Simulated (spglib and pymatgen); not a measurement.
## RbMnO₄ in Pnma

Space group Pnma (No. 62); a = 9.498 Å, b = 5.644 Å, c = 7.589 Å, α = β = γ = 90.00°

```json
[
 {"atom": "Rb", "site": "4c", "symmetry": ".m.", "x": "0.1849", "y": "0.7500", "z": "0.1554"},
 {"atom": "Mn", "site": "4c", "symmetry": ".m.", "x": "0.4414", "y": "0.2500", "z": "0.1993"},
 {"atom": "O", "site": "8d", "symmetry": "1", "x": "0.4186", "y": "0.0185", "z": "0.3191"},
 {"atom": "O", "site": "4c", "symmetry": ".m.", "x": "0.3281", "y": "0.2500", "z": "0.0429"},
 {"atom": "O", "site": "4c", "symmetry": ".m.", "x": "0.0984", "y": "0.2500", "z": "0.3775"}
]
```

Q: How many optical modes are there at Γ, of which symmetry, and which show in IR and Raman spectra?

A: Point group mmm, 24 atoms in the primitive cell, 72 modes. Γ = 11Ag + 7B1g + 11B2g + 7B3g + 7Au + 11B1u + 7B2u + 11B3u. Acoustic: B1u + B2u + B3u. IR active: 10B1u + 6B2u + 10B3u. Raman active: 11Ag + 7B1g + 11B2g + 7B3g. Silent: 7Au. (Labels as in phonopy's character tables, standard setting.)

Coordinates from mp-18301 of the Materials Project (computed, not measured). By spglib and pymatgen, symprec 0.01 Å.
